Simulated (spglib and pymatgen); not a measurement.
Ca$_{2}$InN in Cmcm

Space group Cmcm (No. 63); a = 3.503 Å, b = 20.294 Å, c = 4.975 Å, α = 90.00°, β = 90.00°, γ = 90.00°

```json
[
 {"atom": "Ca", "site": "4c", "symmetry": "m2m", "x": "0.0000", "y": "0.2188", "z": "0.2500"},
 {"atom": "Ca", "site": "4c", "symmetry": "m2m", "x": "0.0000", "y": "0.3789", "z": "0.2500"},
 {"atom": "In", "site": "4c", "symmetry": "m2m", "x": "0.0000", "y": "0.0382", "z": "0.2500"},
 {"atom": "N", "site": "4c", "symmetry": "m2m", "x": "0.0000", "y": "0.1993", "z": "0.7500"}
]
```

Task: Do the factor-group analysis of the Γ-point phonons.

Result: Point group mmm, 8 atoms in the primitive cell, 24 modes. Γ = 4Ag + 4B1g + 4B3g + 4B1u + 4B2u + 4B3u. Acoustic: B1u + B2u + B3u. IR active: 3B1u + 3B2u + 3B3u. Raman active: 4Ag + 4B1g + 4B3g. Silent: none. (Labels as in phonopy's character tables, standard setting.)

Coordinates from mp-510086 of the Materials Project (computed, not measured). (spglib and pymatgen; tolerance 0.01 Å.)
